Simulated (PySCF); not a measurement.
Gas-phase reaction: 2 GaH3 + 3 C4H10 (isobutane) → 2 Ga(CH3)3 + 3 C2H6

Energies from PySCF, thermal terms from the rigid-rotor harmonic-oscillator model, ideal gas at 1 bar. † marks an energy on the PBE0/def2-TZVP geometry and frequencies; other levels use their own. MP2 freezes the core. 6-31G* has spherical d functions here. All species are closed-shell singlets. B3LYP is the form with VWN-RPA correlation. Ga: all electrons, no relativistic terms. Methyl groups turn as free rotors in Ga(CH3)3. GaH3: computed as isolated molecules; such fragments, hydroxides, amides, oligomers or adducts are transient or little studied in the gas. MP2 isn't extrapolated to the basis-set limit; its ΔH°(298 K) is -114.2 kJ in def2-SVP and -189.1 kJ in def2-TZVPP. The harmonic model lacks anharmonicity and excited electronic states, which grow with temperature; levels with a mode under 35 cm⁻¹ are left out. Internal rotation in C4H10 (isobutane), C2H6 is treated as a harmonic vibration of one conformer, which makes the entropy rough.

```tsv
level	ΔE electronic, kJ	ΔH°(298 K), kJ	ΔS°(298 K), J/K	ΔG°(1600 K), kJ
B3LYP/def2-TZVP†	-199	-182	80	-292
HF/6-31G*	-127	-108	82	-222
MP2/def2-SVP†	-131	-114	80	-224
PBE0/def2-SVP†	-150	-134	80	-243
PBE0/def2-TZVP	-188	-171	80	-281
ωB97X-V/def2-TZVP†	-165	-148	80	-258
```
ΔH° is lowest at B3LYP/def2-TZVP† and highest at HF/6-31G*. No reference value is set beside these.
